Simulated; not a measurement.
**A self-consistent single point of a (110) slab of AlNi (cut from a parent of space group no. 221; 8 atoms in the cell) with the program**

Level of theory: PBE (plane waves, PAW).

This input was run:

Input for the program:
```yaml
# AlNi
crystal:
  lattice:
    - [2.87286500, 0.00000000, 0.00000000]
    - [0.00000000, 4.06284500, 0.00000000]
    - [0.00000000, 0.00000000, 16.06640000]
  atoms:
    - { symbol: Al, position: [0.50000000, 0.25000000, 0.31120800] }
    - { symbol: Al, position: [0.50000000, 0.75000000, 0.43707400] }
    - { symbol: Al, position: [0.50000000, 0.25000000, 0.56293300] }
    - { symbol: Al, position: [0.50000000, 0.75000000, 0.68879200] }
    - { symbol: Ni, position: [0.00000000, 0.75000000, 0.31120800] }
    - { symbol: Ni, position: [0.00000000, 0.25000000, 0.43707400] }
    - { symbol: Ni, position: [0.00000000, 0.75000000, 0.56293300] }
    - { symbol: Ni, position: [0.00000000, 0.25000000, 0.68879200] }
basis:
  ecutwfc: 420.0 eV
kpoints:
  mp_grid:
    grid: [8, 6, 1]
hamiltonian:
  xc: pbe
  pseudopotentials:
    kind: paw
efield:
  axis: 3
  dipole_correction: true
scf:
  occupations:
    method: methfessel_paxton
    width: 0.2 eV
output:
  forces: true
  eigenvalues: true
```

The program printed (abridged):

```
WARN dft: RAYON_NUM_THREADS=1 ignored (pool sized by the plan → 1); use --threads N
Pseudopotentials: kind: paw
Pseudopotential: Al, paw, valence charge 3
Pseudopotential: Ni, paw, valence charge 18
Crystal: 8 atoms, lattice volume = 187.527 Å³
Basis set: ecut = 420 eV, 3673 PW (Γ), exchange–correlation on 40×60×216 points (8 copies of the dense FFT grid, shifted against one another)
Bands: 51, of which v1, the nominal top of the filled ones, is band 42 counted from 1 (41 counted from 0)
Symmetry: 4 space group operations
k-points: 20 of 48
Initial density: superposition of atomic densities (neutral atoms: chi_scale 0, normalization atom), corrected by the library's trained network
Initial wavefunctions: pseudopotential atomic-orbital guess
Eigensolver: davidson
Functional: x = pbe(κ = 0.804, μ = 0.2195149727645171), c = pbe(β = 0.06672455060314922)
SCF iter   1: F=—  HF=-25511.738369 eV  |F-HF|=—  |Δ(HF+E_count)|=         —  Δρ=4.01e-3  dr2=7.57e-2  ethr=1.77e-3  p=0.000 e·Å  D=4.20e-6 V/Å  ΔV_dip=-0.00 eV  dr2_dipole=8.16e-7  V_vac-E_F(+/−)=4.77/4.77 eV  ⟨swp⟩=9.4  Hψ=4818  notcnv=0
all-band conjugate gradients solve this SCF's bands
efield: sawtooth ramp at fractional position 0.9500 (placed from the atoms, in the widest stretch of the axis that holds none …
preconditioner: auto → LDOS
SCF iter   2: F=—  HF=-25511.740574 eV  |F-HF|=—  |Δ(HF+E_count)|=   2.21e-3  S|Δr|=    0.00e0  Δρ=2.58e-3  dr2=1.41e-2  ethr=9.01e-5  p=0.000 e·Å  D=1.71e-6 V/Å  ΔV_dip=-0.00 eV  dr2_dipole=7.58e-7  V_vac-E_F(+/−)=4.90/4.90 eV  ⟨swp⟩=2.1  Hψ=1688  [...]
SCF iter   3: F=—  HF=-25511.739268 eV  |F-HF|=—  |Δ(HF+E_count)|=   1.31e-3  S|Δr|=    0.00e0  Δρ=1.54e-3  dr2=3.61e-3  ethr=1.68e-5  p=0.000 e·Å  D=9.47e-6 V/Å  ΔV_dip=-0.00 eV  dr2_dipole=6.92e-8  V_vac-E_F(+/−)=4.84/4.84 eV  ⟨swp⟩=2.0  Hψ=1472  [...]
SCF iter   4: F=—  HF=-25511.739084 eV  |F-HF|=—  |Δ(HF+E_count)|=   1.84e-4  S|Δr|=    0.00e0  Δρ=4.38e-4  dr2=5.63e-4  ethr=4.29e-6  p=-0.000 e·Å  D=-1.42e-6 V/Å  ΔV_dip=0.00 eV  dr2_dipole=9.32e-9  V_vac-E_F(+/−)=4.86/4.86 eV  ⟨swp⟩=2.0  Hψ=1354  [...]
SCF iter   5: F=—  HF=-25511.739054 eV  |F-HF|=—  |Δ(HF+E_count)|=   3.00e-5  S|Δr|=    0.00e0  Δρ=1.52e-4  dr2=6.46e-5  ethr=6.70e-7  p=-0.000 e·Å  D=-1.34e-6 V/Å  ΔV_dip=0.00 eV  dr2_dipole=1.11e-9  V_vac-E_F(+/−)=4.86/4.87 eV  ⟨swp⟩=2.0  Hψ=1364  [...]
SCF iter   6: F=—  HF=-25511.739033 eV  |F-HF|=—  |Δ(HF+E_count)|=   2.14e-5  S|Δr|=    0.00e0  Δρ=8.34e-5  dr2=9.29e-6  ethr=7.69e-8  p=-0.000 e·Å  D=-5.58e-7 V/Å  ΔV_dip=0.00 eV  dr2_dipole=5.09e-11  V_vac-E_F(+/−)=4.86/4.87 eV  ⟨swp⟩=1.9  Hψ=1169 [...]
SCF iter   7: F=—  HF=-25511.739033 eV  |F-HF|=—  |Δ(HF+E_count)|=   5.00e-8  S|Δr|=    0.00e0  Δρ=3.92e-5  dr2=2.23e-6  ethr=1.11e-8  p=-0.000 e·Å  D=-2.05e-8 V/Å  ΔV_dip=0.00 eV  dr2_dipole=1.15e-10  V_vac-E_F(+/−)=4.86/4.87 eV  ⟨swp⟩=2.4  Hψ=1397 [...]
SCF iter   8: F=—  HF=-25511.739032 eV  |F-HF|=—  |Δ(HF+E_count)|=   6.05e-7  S|Δr|=    0.00e0  Δρ=1.41e-5  dr2=2.95e-7  ethr=2.65e-9  p=0.000 e·Å  D=2.70e-8 V/Å  ΔV_dip=-0.00 eV  dr2_dipole=4.58e-12  V_vac-E_F(+/−)=4.86/4.87 eV  ⟨swp⟩=2.4  Hψ=1278  [...]
SCF iter   9: F=-25511.739032 eV  HF=-25511.739032 eV  |F-HF|=2.69e-9  |Δ(HF+E_count)|=   1.64e-8  S|Δr|=    0.00e0  Δρ=3.93e-6  dr2=1.83e-8  ethr=1.19e-10  p=0.000 e·Å  D=6.37e-8 V/Å  ΔV_dip=-0.00 eV  dr2_dipole=8.31e-13  V_vac-E_F(+/−)=4.86/4.87 [...]
WARN: efield: at this solve's end the planar-averaged density reaches 5.39e-4 e/Å³ inside the ramp window [0.8878, 0.1122] (bound 1e-5 e/Å³) …
SCF 1 converged in 9 iterations: F = -25511.739032 eV  dr2 = 1.83e-8
SCF converged after 9 iterations
Stability not checked (fill_not_monotonic)
Free energy (F): -25511.739032 eV
Harris-Foulkes:  -25511.739032 eV  (|F-HF|=2.69e-9)
Internal energy: -25511.734688 eV  (E = F + TS)
E sigma→0 (E₀):  -25511.737946 eV
Entropy (-TS):   -0.004344 eV (-0.543 meV/atom)
Fermi energy:    4.779210 eV
Dipole field:    D = 0.000001 V/Å  (p = 0.000001 e·Å, saw-weighted, corrected)
Work function:   Φ+ = withheld (plateau slope 4.3e-2 eV/Å)   Φ− = withheld (plateau slope 3.5e-2 eV/Å)
Levels:          The Fermi level and band energies are counted from a zero that moves with the ramp; work functions are not
Vacuum region:   at the solve's end the planar-averaged density reaches 5.39e-4 e/Å³ inside the ramp window [0.8878, 0.1122] (bound 1e-5 e/Å³)
--- Per-component energies (eV) ---
  E_band       = -2096.032518
  E_kinetic    = 1236.307111
  E_local      = -55516.071903  (includes V_loc(G=0)·N_el)
  E_nonlocal   = 2593.517456
  E_hartree    = 26144.230611
  E_xc         = -499.979023
  E_vxc        = -555.482772  (∫ρ·V_xc dr)
  E_paw        = -8402.766600  (= ΣΔE_a)
  E_vpaw       = -2142.795191  (= ΣTr[D̂ρ^β])
  E_aug_tail   = 0.001814  (compensation charges beyond the density's cutoff)
  E_efield     = 0.000000  (sawtooth field / dipole correction)
  E_vefield    = -0.000000  (∫n·V_field dr)
  E_ewald      = 8933.025847
  E_smearing   = -0.004344  (= −TS)
  E_closure    = -0.000000  (closes the sum)
  Σ components = -25511.739032   (vs F -25511.739032, Δ=0.00e0)
--- Forces (eV/Å), atoms counted from 1 ---
  atom   1  Al     0.00000000     0.00000000    -0.64785810
  atom   2  Al     0.00000000     0.00000000    -0.37422634
  atom   3  Al     0.00000000     0.00000000     0.37366743
  atom   4  Al     0.00000000     0.00000000     0.64838510
  atom   5  Ni     0.00000000     0.00000000     0.45803537
  atom   6  Ni     0.00000000     0.00000000     0.33634430
  atom   7  Ni     0.00000000     0.00000000    -0.33675987
  atom   8  Ni     0.00000000     0.00000000    -0.45758954
  max |Σ_I F_I| component: 1.64e-6 eV/Å
--- Band table (eV; the first three rows and the last of 20) ---
  k-point 0: bands = ["-98.5521", "-98.5506", "-98.1349", "-98.1348", "-58.9825", "-58.9716", "-58.9628", "-58.9610", "-58.9504", "-58.9393", "-58.6612", "-58.6612", "-58.5317", "-58.5316", "-58.4314", "-58.4313", "-5.9291", "-4.4815", "-2.4709", [...]
  k-point 1: bands = ["-98.5520", "-98.5507", "-98.1349", "-98.1348", "-58.9821", "-58.9728", "-58.9627", "-58.9611", "-58.9493", "-58.9399", "-58.6613", "-58.6612", "-58.5317", "-58.5317", "-58.4314", "-58.4313", "-5.6744", "-4.2334", "-2.2379", [...]
  k-point 2: bands = ["-98.5517", "-98.5510", "-98.1349", "-98.1348", "-58.9807", "-58.9755", "-58.9624", "-58.9614", "-58.9467", "-58.9415", "-58.6614", "-58.6613", "-58.5317", "-58.5317", "-58.4314", "-58.4313", "-4.9225", "-3.5043", "-2.1681", [...]
  k-point 19: bands = ["-98.5500", "-98.5499", "-98.1334", "-98.1334", "-58.9852", "-58.9852", "-58.9764", "-58.9763", "-58.9418", "-58.9418", "-58.6594", "-58.6594", "-58.5543", "-58.5543", "-58.4295", "-58.4294", "-0.7102", "-0.7101", "0.0093", [...]
```

The run converged in 9 iterations.

The starting cell comes from a database of computed structures (which also holds hypothetical and non-ambient phases and stackings), without a prior relaxation at this level. The slab is cut from that crystal, and its faces are unrelaxed. Its lattice was rescaled in the plane by a random factor within 2.5 % of one. Spin polarisation is off.
